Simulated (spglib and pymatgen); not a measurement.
## Tb$_{11}$In$_{9}$Ni$_{4}$: one structure

Tb11In9Ni4: orthorhombic, a = 14.7214 Å, b = 21.3752 Å, c = 3.6373 Å, α = 90.00°, β = 90.00°, γ = 90.00°.

**Question.** Give the spacings of the planes (2 0 -1) and (-1 -1 3) and the angle between them.

**Answer.** d(2 0 -1) = 3.261 Å, d(-1 -1 3) = 1.206 Å, angle between normals 158.2°; both lie in the zone [-1 -5 -2].

**Question.** Give the spacings of the planes (-2 3 3) and (1 3 -1) and the angle between them.

**Answer.** d(-2 3 3) = 1.180 Å, d(1 3 -1) = 3.164 Å, angle between normals 143.8°; both lie in the zone [-12 1 -9].

**Question.** Compute d for (3 1 -1) and (-1 2 2) and their interplanar angle.

**Answer.** d(3 1 -1) = 2.895 Å, d(-1 2 2) = 1.780 Å, angle between normals 145.9°; both lie in the zone [4 -5 7].

The structure is the DFT-relaxed one (GGA, GGA+U or r2SCAN) of Materials Project entry mp-1191293. By spglib and pymatgen, symprec 0.01 Å.
